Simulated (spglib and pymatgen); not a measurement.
```cif
data_Co4K4N4
_chemical_formula_sum 'K4 Co4 N4'
_space_group_name_H-M_alt 'Pnma'
_space_group_IT_number 62
_space_group_name_Hall '-P 2ac 2n'
_cell_length_a 10.29146
_cell_length_b 3.47998
_cell_length_c 6.30457
_cell_angle_alpha 90.000
_cell_angle_beta 90.000
_cell_angle_gamma 90.000
loop_
_atom_site_label
_atom_site_type_symbol
_atom_site_symmetry_multiplicity
_atom_site_Wyckoff_symbol
_atom_site_fract_x
_atom_site_fract_y
_atom_site_fract_z
_atom_site_occupancy
K1 K 4 c 0.16449 0.25000 0.42244 1
Co1 Co 4 c 0.04351 0.25000 0.89964 1
N1 N 4 c 0.43583 0.25000 0.34744 1
```

**Question.** Do the factor-group analysis of the Γ-point phonons.

**Answer.** Point group mmm, 12 atoms in the primitive cell, 36 modes. Γ = 6Ag + 3B1g + 6B2g + 3B3g + 3Au + 6B1u + 3B2u + 6B3u. Acoustic: B1u + B2u + B3u. IR active: 5B1u + 2B2u + 5B3u. Raman active: 6Ag + 3B1g + 6B2g + 3B3g. Silent: 3Au. (Labels as in phonopy's character tables, standard setting.)

The structure is the DFT-relaxed one (GGA, GGA+U or r2SCAN) of Materials Project entry mp-1029444. Worked out with spglib and pymatgen to 0.01 Å.
